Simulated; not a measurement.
```cif
data_AlTi3
_chemical_formula_sum 'Ti3 Al1'
_space_group_name_H-M_alt 'Pm-3m'
_space_group_IT_number 221
_space_group_name_Hall '-P 4 2 3'
_cell_length_a 4.04092
_cell_length_b 4.04092
_cell_length_c 4.04092
_cell_angle_alpha 90.000
_cell_angle_beta 90.000
_cell_angle_gamma 90.000
loop_
_atom_site_label
_atom_site_type_symbol
_atom_site_symmetry_multiplicity
_atom_site_Wyckoff_symbol
_atom_site_fract_x
_atom_site_fract_y
_atom_site_fract_z
_atom_site_occupancy
Ti1 Ti 3 c 0.00000 0.50000 0.50000 1
Al1 Al 1 a 0.00000 0.00000 0.00000 1
```

Q: Decompose the zone-centre vibrations into irreducible representations and say which are IR or Raman active.

A: Point group m-3m, 4 atoms in the primitive cell, 12 modes. Γ = 3T1u + T2u. Acoustic: T1u. IR active: 2T1u. Raman active: none. Silent: T2u. (Labels as in phonopy's character tables, standard setting.)

Q: State what symmetry allows for the dielectric, piezoelectric and elastic tensors.

A: 
```
Quantity                                                                               Result
------------------------  -------------------------------------------------------------------
Point group                                                                              m-3m
Centre of inversion                                                                       yes
Chiral (Sohncke) group                                                                     no
Spontaneous polarisation                                                            forbidden
Dielectric tensor                                       1 independent; non-zero ε11, ε22, ε33
Piezoelectric tensor                                                                 all zero
Elastic tensor            3 independent; non-zero C11, C12, C13, C22, C23, C33, C44, C55, C66
```

(Cartesian frame: a along x, b in the xy plane; Voigt indices.)

Relaxed structure: r2SCAN, not spin-polarised, no dispersion term. These elements were put into this structure type; it need not be a real phase. (spglib and pymatgen; tolerance 0.01 Å.)
